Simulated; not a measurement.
C4H9O2, charge +1, singlet, at a GFN2-xTB geometry; HF/cc-pVDZ.

The input:
Input for the program:
```yaml
crystal:
  periodic: [false, false, false]
  atoms:
    - {symbol: C, position_ang: [-2.31843446, 0.28439771, 1.24196440]}
    - {symbol: C, position_ang: [-1.45010950, -0.12525503, 0.07544291]}
    - {symbol: O, position_ang: [-0.05452132, -0.21006140, 0.51966858]}
    - {symbol: C, position_ang: [1.07534686, -0.01470810, -0.63901067]}
    - {symbol: C, position_ang: [2.36925533, -0.15519508, 0.00078978]}
    - {symbol: O, position_ang: [0.63097104, 0.15746769, -1.68995539]}
    - {symbol: H, position_ang: [-2.23875717, -0.42724773, 2.06031546]}
    - {symbol: H, position_ang: [-3.35538710, 0.30505176, 0.91865559]}
    - {symbol: H, position_ang: [-2.06286145, 1.28119227, 1.59772560]}
    - {symbol: H, position_ang: [-1.70409230, -1.12088312, -0.29252617]}
    - {symbol: H, position_ang: [-1.51385846, 0.58976437, -0.75023359]}
    - {symbol: H, position_ang: [0.07317367, 0.40909603, 1.26785919]}
    - {symbol: H, position_ang: [2.38272608, -0.99973253, 0.68982188]}
    - {symbol: H, position_ang: [3.12762669, -0.29607056, -0.76999241]}
    - {symbol: H, position_ang: [2.62348295, 0.74414236, 0.56555022]}
basis:
  gaussian:
    orbitals: cc-pVDZ
hamiltonian:
  xc: hf
total_charge: 1
```

The log (banner, timings and long lists left out):

```
Functional definition: HF
1822 factors; their error is unknown
mean field evaluation 1: about -8326.1461 eV, gradient 5.0e1 eV
mean field evaluation 2: about -8330.0913 eV, gradient 3.1e1 eV
mean field evaluation 4: about -8331.7702 eV, gradient 2.4e0 eV
mean field evaluation 8: about -8331.7906 eV, gradient 1.2e-1 eV
mean field -8331.89635258 eV, -306.1915433950 hartree, gradient 1.3e-5 eV, S^2 0.000000; 0 other end points of the search recorded, 0 dependent functions left out
reference -8331.89635258 eV, -306.1915433950 hartree; 24, 24 occupied and 105, 105 virtual orbitals, 1822 factors
Total energy: -8331.89635258 eV, -306.1915433950 hartree
```
